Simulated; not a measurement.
Consider the optical edge of BaWO4 (I4_1/a).

```
Ba W O
1.0
    -2.83337    2.83337    6.36927
     2.83337   -2.83337    6.36927
     2.83337    2.83337   -6.36927
Ba W O
2 2 8
Direct
  0.25000 0.75000 0.50000
  0.50000 0.50000 0.00000
  0.75000 0.25000 0.50000
  0.00000 0.00000 0.00000
  0.15214 0.04689 0.35624
  0.69065 0.79590 0.64376
  0.05935 0.45410 0.85624
  0.54590 0.40214 0.60525
  0.20410 0.84786 0.89475
  0.95311 0.30935 0.10525
  0.79689 0.94065 0.39475
  0.59786 0.20311 0.14376
```

The cell and positions are those that the Materials Project relaxed with its own functionals (PBE, PBE+U or r2SCAN), kept fixed. Spin-orbit coupling is left out unless a run names it. PAW set soft_2, made with PBE.

A Bethe-Salpeter run (r2SCAN orbitals; 4×4×4 mesh, bands v17 to c8, scissors 1.978 eV, screening to 150 eV, broadening 0.15 eV) has a direct gap of 7.16 eV among its transition levels and RPA ε∞ of 3.04.

Question: How strongly is the lowest exciton bound, is it bright, and where is the triplet?

The lowest singlet lies at 4.964 eV, 2.195 eV below the direct gap of 7.159 eV; it is dark (under 2 % of the strongest listed), and the first strong state is at 5.157 eV. The lowest triplet lies 231 meV below the lowest singlet, which need not be its partner. Averaged over the axes and within the window, the tallest peak of ε₂ lies at 7.8 eV without the electron-hole interaction and at 10.7 eV with it (not always the same feature), and its height goes from 5.6 to 3.4; the share of the area under ε₂ that lies below the direct gap goes from 3 % (broadening alone) to 14 %. One cell of this mesh carries a screened Coulomb term of about 0.57 eV (Madelung constant of a cube times e² over ε∞ and the supercell's size, a rough estimate for this lattice), and the binding is 3.9 times that, so the term does not set it; only a second mesh can show it settled.

Limits: static screening, a rigid shift from a G0W0 run not at the basis limit; no spin-orbit coupling.

Measured cost: 93 s on 1 × NVIDIA H100 80GB HBM3 (shared by up to 6 runs) with 3 threads of AMD EPYC 7R13 (Zen 3), shared host (G0W0 and BSE, r2SCAN, BaWO4, 12 atoms, k-mesh 4×4×4, cutoff 500 eV, 332 empty bands, screening cutoff 150 eV, plasmon pole).

[Paths, hosts, dates, memory and timing lines, banners, echoed tables and standing remarks are left out of the program output.]

[Logs are printed without paths, hosts, clocks, repeated set-up lines and the standing remarks that a program may print on its own settings, such as how far it seeks lower states.]

[Runs of the session that timed out or met a known fault of the program may be left out.]

[Cells called generated may have been cut or substituted from an entry of the Crystallography Open Database or the Materials Project.]

[Hosts, paths, dates, database ids (printed as entryN), source tags and the programs' standing remarks are cut or masked in the printed files.]
